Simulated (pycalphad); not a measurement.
Freezing of Mg-Zn alloys with rising Zn

CALPHAD calculation (pycalphad, COST 507 light-alloy database (1999)), 1 atm. These are 1990s assessments: newer ones move some temperatures and phases. Amounts are mole fractions of atoms.

Scheil-Gulliver runs (no diffusion in the solid, steps of 2 K) beside full equilibrium.

```
alloy              liquidus (°C)  Scheil, half solid (°C)  Scheil, 80 % solid (°C)  Scheil, invariant end (°C)  liquid left at that end  equilibrium solidus (°C)
-----------------  -------------  -----------------------  -----------------------  --------------------------  -----------------------  ------------------------
Mg-9.32Zn (wt.%)             620                      592                      505                         341                     0.10                       341
Mg-17.61Zn (wt.%)            [?]                      [?]     at the invariant end                         341                      [?]                       341
Mg-43.25Zn (wt.%)            437     at the invariant end     at the invariant end                         341                     0.68                       341
```

### Question
Some entries are withheld; supply them.

### Answer

- Mg-17.61Zn (wt.%), liquidus (°C): 589
- Mg-17.61Zn (wt.%), Scheil, half solid (°C): 527
- Mg-17.61Zn (wt.%), liquid left at that end: 0.21
